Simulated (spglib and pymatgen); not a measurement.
# C structure problem

```
CELL_PARAMETERS angstrom
      2.45623     0.00000     0.00000
     -1.22812     2.12716     0.00000
      0.00000     0.00000    24.13396
ATOMIC_POSITIONS crystal
  C  0.00000 0.00000 0.57047
  C  0.00000 0.00000 0.42953
  C  0.33333 0.66667 0.42952
  C  0.66667 0.33333 0.57048
```

Give it as an XYZ file.


```xyz
4
Lattice="2.4562 0.0000 0.0000 -1.2281 2.1272 0.0000 0.0000 0.0000 24.1340" Properties=species:S:1:pos:R:3 pbc="T T T"
C      0.0000     0.0000    13.7677
C      0.0000     0.0000    10.3663
C      0.0000     1.4181    10.3660
C      1.2281     0.7091    13.7679
```

The structure is the DFT-relaxed one (GGA, GGA+U or r2SCAN) of Materials Project entry mp-990424. Analysis: spglib and pymatgen, 0.01 Å.
